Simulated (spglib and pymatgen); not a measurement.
## PrAsO$_{4}$: one structure

A powder of PrAsO$_{4}$ is tetragonal.

Simulated powder pattern, Cu Kα1, λ = 1.54056 Å (kinematic, ideal powder, no thermal factors, no anomalous dispersion; the 18 strongest lines at most, above 1 %, up to 2θ = 90°):

```
2θ (°)  I/Imax (%)
------  ----------
18.80          7.3
28.83          100
30.49           17
34.79           21
39.83          6.1
45.67          4.8
46.92           29
50.02           11
53.17           18
58.76           26
59.72           12
74.45          7.7
75.99           13
80.73          5.3
81.56          5.1
83.90          5.7
84.87          4.5
87.34          4.4
```

Problem. Index the lines and give the lattice centring and cell parameters.

Solution. Centring I, a = b = 5.153 Å, c = 11.718 Å, α = β = γ = 90.00°. Lines: 18.80° (101), 28.83° (112), 30.49° (004), 34.79° (200), 39.83° (211)+(121), 45.67° (123)+(213), 46.92° (204), 50.02° (220), 53.17° (116), 58.76° (132)+(312), 59.72° (224), 74.45° (208), 75.99° (316)+(136), 80.73° (332), 81.56° (404), 83.90° (240)+(420), 84.87° (228), 87.34° (1 1 10). The structure behind the pattern has space group I4₁/a, origin choice 1 (No. 88); the lines alone need not fix it.

The structure is the DFT-relaxed one (GGA, GGA+U or r2SCAN) of Materials Project entry mp-754109. Analysis: spglib and pymatgen, 0.01 Å.
